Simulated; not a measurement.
Input file for the program: R-wB97M-V/def2-TZVPP on C2H6GeO (SMILES C=[CH][GeH2][OH]), a point of a torsion scan.

Input for the program:
```yaml
crystal:
  periodic: [false, false, false]
  atoms:
    - {symbol: C, position_ang: [1.73487843, -0.32550870, 0.01532570]}
    - {symbol: C, position_ang: [0.75177052, 0.42569304, -0.45103525]}
    - {symbol: Ge, position_ang: [-1.03601365, 0.47479243, 0.36148329]}
    - {symbol: O, position_ang: [-1.75616469, -1.11592247, 0.33263488]}
    - {symbol: H, position_ang: [1.59621798, -0.95154207, 0.88392203]}
    - {symbol: H, position_ang: [2.71375088, -0.35746381, -0.44056174]}
    - {symbol: H, position_ang: [0.92212106, 1.04553213, -1.32168899]}
    - {symbol: H, position_ang: [-1.94366659, 1.42506048, -0.39147066]}
    - {symbol: H, position_ang: [-1.06537852, 0.75327409, 1.83212514]}
    - {symbol: H, position_ang: [-1.76858580, -1.58045874, -0.50114852]}
basis:
  gaussian:
    orbitals: def2-TZVPP
hamiltonian:
  xc: {name: wB97M-V}
scf: {lower_state_search: off}
```

It printed:

```
WARN dft: RAYON_NUM_THREADS=1 ignored (pool sized by the plan → 1); use --threads N
Functional definition: wB97M-V
these checks for a lower state are left out or cut short: stability, starts, cluster_reference, orbital_swaps, neighbouring_geometries, increment
integrals: 0.19 GiB planned
1251 factors; their error is unknown
integrals: 0.23 GiB planned
292 factors; integrals over basis functions are off by at most 7.8e-6 eV
mean field: 1.59 GiB planned
mean field evaluation 1: about -60726.9178 eV, gradient 6.0e1 eV
mean field evaluation 2: about -60726.6328 eV, gradient 6.5e1 eV
mean field evaluation 4: about -60733.3356 eV, gradient 2.0e0 eV
mean field evaluation 8: about -60733.3524 eV, gradient 2.7e-2 eV
mean field evaluation 16: about -60733.5054 eV, gradient 4.7e-5 eV
mean field -60733.50540412 eV, -2231.9151569527 hartree, gradient 4.1e-6 eV, S^2 0.000000; 0 other end points of the search recorded, 0 dependent functions left out
reference -60733.50545145 eV, -2231.9151586923 hartree; 29, 29 occupied and 196, 196 virtual orbitals, 1251 factors
Total energy: -60733.50545145 eV, -2231.9151586923 hartree
Checks for a lower state left out: stability, starts, cluster_reference, orbital_swaps, neighbouring_geometries, increment
```

The calculation finished and met its thresholds.

Cost: around 17 core-seconds (rough).
